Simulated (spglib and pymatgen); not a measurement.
**Y$_{3}$InC in Pm-3m**

Space group Pm-3m (No. 221); a = b = c = 4.918 Å, α = β = γ = 90.00°

```json
[
 {"atom": "Y", "site": "3c", "symmetry": "4/mm.m", "x": "0.0000", "y": "0.5000", "z": "0.5000"},
 {"atom": "In", "site": "1a", "symmetry": "m-3m", "x": "0.0000", "y": "0.0000", "z": "0.0000"},
 {"atom": "C", "site": "1b", "symmetry": "m-3m", "x": "0.5000", "y": "0.5000", "z": "0.5000"}
]
```

Q: How many optical modes are there at Γ, of which symmetry, and which show in IR and Raman spectra?

A: Point group m-3m, 5 atoms in the primitive cell, 15 modes. Γ = 4T1u + T2u. Acoustic: T1u. IR active: 3T1u. Raman active: none. Silent: T2u. (Labels as in phonopy's character tables, standard setting.)

Structure: Materials Project mp-19817, relaxed with DFT. By spglib and pymatgen, symprec 0.01 Å.
